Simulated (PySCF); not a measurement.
BH₃Na, charge -1. Atoms are numbered in the order given.

```xyz
5

B      0.0000     0.0000    -1.7029
Na     0.0000     0.0000     1.2597
H      1.0367    -0.5985    -1.7808
H      0.0000     1.1971    -1.7808
H     -1.0367    -0.5985    -1.7808
```
Charge -1, spin multiplicity 1.

Geometry optimised at B3LYP-D3(BJ)/def2-TZVPD.

These are PBE/def2-TZVPD in PySCF values and carry that method's errors.

 A positive occupied level means that this level leaves the electron formally unbound; only the finite basis holds it.

The total energy is -188.76721 hartree, the point group is C3v and the highest occupied level is 0.87 eV. The lowest empty level is 1.73 eV and the orbital gap is 0.86 eV. The dipole moment about the centre of nuclear charge comes out as 1.48 D and the mean static polarisability is 405.6 bohr³ (60.10 Å³). The polarisability, principal values is 348.9, 348.9, 518.8 bohr³.
